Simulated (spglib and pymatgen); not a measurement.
## K₃Na(SeO₄)₂ in P-3m1

Space group P-3m1 (No. 164); a = 5.814 Å, b = 5.814 Å, c = 7.456 Å, α = 90.00°, β = 90.00°, γ = 120.00°

```csv
atom,site,symmetry,x,y,z
K,1b,-3m.,0.0000,0.0000,0.5000
K,2d,3m.,0.6667,0.3333,0.1612
Na,1a,-3m.,0.0000,0.0000,0.0000
Se,2d,3m.,0.3333,0.6667,0.2786
O,6i,.m.,0.1797,0.3593,0.1976
O,2d,3m.,0.3333,0.6667,0.4979
```

The cell is strained by -3 % along [110]; perpendicular directions and fractional coordinates are kept.

Problem. What space group results, and how do the sites split?

Solution. Monoclinic, point group 2/m (order 4, from 12), Pearson symbol mS28. Sites in one of the equivalent settings:

Space group C2/m (No. 12); a = 10.0703 Å, b = 5.6397 Å, c = 7.4564 Å, α = 90.00°, β = 90.00°, γ = 90.00°

| atom | site | symmetry | x | y | z |
|---|---|---|---|---|---|
| K | 2c | 2/m | 0.5000 | 0.5000 | 0.5000 |
| K | 4i | m | 0.1667 | 0.5000 | 0.1612 |
| Na | 2a | 2/m | 0.0000 | 0.0000 | 0.0000 |
| Se | 4i | m | 0.3333 | 0.0000 | 0.2786 |
| O | 8j | 1 | 0.4102 | 0.2305 | 0.1976 |
| O | 4i | m | 0.1797 | 0.0000 | 0.1976 |
| O | 4i | m | 0.3333 | 0.0000 | 0.4979 |

The structure is the DFT-relaxed one (GGA, GGA+U or r2SCAN) of Materials Project entry mp-8696. By spglib and pymatgen, symprec 0.01 Å.
